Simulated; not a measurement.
**Quick settings and what they miss: a (001) slab of KF (cut from a parent of space group no. 225; 8 atoms in the cell)**

Self-consistent single point.

```xyz
8
Lattice="3.7423 0.0000 0.0000 -3.7423 3.7423 0.0000 0.0000 0.0000 21.9632" Properties=species:S:1:pos:R:3 pbc="T T T"
F      1.8711     1.8711     9.6544
F      0.0000     0.0000     7.0000
F      1.8711     1.8711    14.9632
F      0.0000     0.0000    12.3088
K      0.0000     0.0000     9.6544
K      1.8711     1.8711     7.0000
K      0.0000     0.0000    14.9632
K      1.8711     1.8711    12.3088
```

Computed with PBE (plane waves, PAW).

Base settings: basis.ecutwfc = 420 eV; kpoints.mp_grid.grid = 12 12 1; hamiltonian.xc = pbe; hamiltonian.pseudopotentials = {kind: paw} (the program's default PAW files); scf.occupations.method = cold; scf.occupations.width = 0.1 eV; efield.axis = 3; efield.dipole_correction = true.

Tight run (finer mesh or higher cutoff; not a proven limit): basis.ecutwfc: 420 eV → 590 eV; kpoints.mp_grid.grid: 12 12 1 → 17 17 1; scf.convergence.dr2_threshold: default (1e-07 eV) → 1e-09 eV. It gave top of the valence band (on the code's own zero) -2.27 eV; gap on the k-point mesh 5.31 eV; largest force (vector length) 0.129 eV/Å.

Quick runs, as changes from the base:
- A: the base itself
- B: basis.ecutwfc: 420 eV → 210 eV; kpoints.mp_grid.grid: 12 12 1 → 4 4 1
- C: basis.ecutwfc: 420 eV → 210 eV; kpoints.mp_grid.grid: 12 12 1 → 8 8 1; scf.convergence.dr2_threshold: default (1e-07 eV) → 0.001 eV
- D: basis.ecutwfc: 420 eV → 250 eV; kpoints.mp_grid.grid: 12 12 1 → 1 1 1
- E: basis.ecutwfc: 420 eV → 295 eV; kpoints.mp_grid.grid: 12 12 1 → 4 4 1; hamiltonian.xc: pbe → lda; scf.occupations.method: cold → gaussian; scf.occupations.width: 0.1 eV → 0.136 eV [LDA (PW92)]
- F: basis.ecutwfc: 420 eV → 295 eV; kpoints.mp_grid.grid: 12 12 1 → 8 8 1; scf.convergence.dr2_threshold: default (1e-07 eV) → 0.0001 eV

Dashes: energy of E, another energy zero.

Gaps are read on each run's own mesh, which may miss the band edges.

† marks runs with another functional, U, potentials or spin treatment: their distance from the tight run is not a convergence error alone.

The count of work is k-points × plane waves × bands × iterations; it is no time. 

The starting cell comes from a database of computed structures (which also holds hypothetical and non-ambient phases and stackings), without a prior relaxation at this level. The slab is cut from that crystal, and its faces are unrelaxed. Its lattice was rescaled in the plane by a random factor within 2.5 % of one. Spin polarisation is off, though cut faces can carry moments; a gap of a slab can lie between surface states.

| run | energy less tight (meV/atom) | largest miss in a force vector (eV/Å) | gap on the mesh less tight (eV) | count of work / tight |
|---|---|---|---|---|
| A | 2.6 | 0.000 | -0.001 | 0.29 |
| B | 4444.7 | 0.096 | 0.063 | 0.025 |
| C | 4475.8 | 0.095 | 0.045 | 0.040 |
| D | 2153.3 | 0.114 | -0.596 | 0.0054 |
| E† | – | 0.265 | 0.177 | 0.042 |
| F | 392.9 | 0.010 | -0.007 | 0.079 |

Among the runs at the tight run's level, the energy misses run from 2.6 to 4475.8 meV/atom.

Left out of this page: 2 runs of the series outside the window shown, repeating another row's setting, or not comparable.

Keys are those of the program.
